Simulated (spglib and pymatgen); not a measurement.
An unreduced description of a crystal follows.

```
CELL_PARAMETERS angstrom
      4.17349    -6.80146    13.61284
     -4.17349     0.00000     0.00000
      0.00000     0.00000   -13.61284
ATOMIC_POSITIONS crystal
  Ag 0.96987 0.91094 0.16049
  Ag 0.55349 0.98356 0.24411
  Ag 0.05349 0.49456 0.99507
  Ag 0.46987 0.39994 0.91145
  Se 0.17486 0.38368 0.51484
  Se 0.24712 0.95257 0.84035
  Se 0.84850 0.55732 0.64072
  Se 0.77624 0.98169 0.31521
  Se 0.67486 0.33718 0.96708
  Se 0.27624 0.94193 0.36947
  Se 0.74712 0.91281 0.78609
  Se 0.34850 0.51082 0.18848
  Tm 0.47012 0.63253 0.66467
  Tm 0.55324 0.21565 0.49089
  Tm 0.97012 0.67885 0.40777
  Tm 0.05324 0.26197 0.74779
```

Question: What is the symmetry of this crystal? Give space group, standard cell and sites.

Answer: Orthorhombic, point group 222, Pearson symbol oP16; the primitive cell holds 16 atoms. Sites, in one of the equivalent choices of origin:

Space group P2₁2₁2₁ (No. 19); a = 4.1735 Å, b = 6.8015 Å, c = 13.6128 Å, α = 90.00°, β = 90.00°, γ = 90.00°

```tsv
atom	site	symmetry	x	y	z
Tm	4a	1	0.2268	0.2916	0.1284
Ag	4a	1	0.0055	0.7918	0.1245
Se	4a	1	0.7268	0.0868	0.2261
Se	4a	1	0.2301	0.0146	0.9729
```

Coordinates from mp-1188652 of the Materials Project (computed, not measured). Worked out with spglib and pymatgen to 0.01 Å.
